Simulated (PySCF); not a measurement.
C₂H₄F₂Si, SMILES F/C=C\[SiH2]F. Heavy atoms are numbered as in [F:1]/[CH:2]=[CH:3]\[SiH2:4][F:5]. Hydrogens are named by the atom that carries them.

Coordinates come from a TPSSh-D3(BJ)/def2-SVP optimisation. The structure was generated by enumeration; whether it is a known compound was not checked. Other conformers were not sampled.

Calculation: ωB97X/def2-TZVP (PySCF).

ESP charges are fitted to the potential on shells at 1.4 to 2.0 van der Waals radii. Atomic charges (e), one atom of each kind:

```
atom          IAO  ESP fit  Löwdin
----------  -----  -------  ------
F1          -0.28    -0.13    0.16
C2 (CH)      0.19     0.03   -0.27
C3 (CH)     -0.54    -0.42   -0.31
Si4 (SiH2)   1.15     0.66    0.25
F5          -0.55    -0.30   -0.03
H on C2      0.16     0.17    0.13
H on C3      0.18     0.20    0.16
H on Si4    -0.16    -0.10   -0.04
```

Computed Mayer and Wiberg (Löwdin basis) orders of the bonds:
| bond | Mayer | Wiberg |
|---|---|---|
| F1–C2 | 1.03 | 1.73 |
| C2–C3 | 1.87 | 2.15 |
| C3–Si4 | 0.94 | 1.11 |
| Si4–F5 | 1.05 | 1.67 |
